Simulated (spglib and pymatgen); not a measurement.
Space group Pa-3 (No. 205); a = b = c = 5.779 Å, α = β = γ = 90.00°

| atom | site | symmetry | x | y | z |
|---|---|---|---|---|---|
| Cu | 4a | .-3. | 0.0000 | 0.0000 | 0.0000 |
| S | 8c | .3. | 0.3993 | 0.3993 | 0.3993 |

Problem. Which lines does a powder of this crystal give with Co Kα radiation (λ = 1.79026 Å)?

Solution. Simulated powder pattern, Co Kα, λ = 1.79026 Å (kinematic, ideal powder, no thermal factors, no anomalous dispersion; the 30 strongest lines at most, above 1 %, up to 2θ = 90°):

```
2θ (°)  I/Imax (%)          hkl
------  ----------  -----------
31.12           27        (111)
36.09          100        (200)
40.53           25        (210)
44.59           24        (211)
51.96           49        (220)
55.38          1.7        (221)
61.82           70        (311)
64.90           15        (222)
67.90           12        (302)
70.84           15  (321)+(312)
79.38          2.6  (322)+(410)
82.16          1.4        (411)
84.93           17        (331)
87.69           11  (420)+(402)
```

The structure is the DFT-relaxed one (GGA, GGA+U or r2SCAN) of Materials Project entry mp-1068. Analysis: spglib and pymatgen, 0.01 Å.
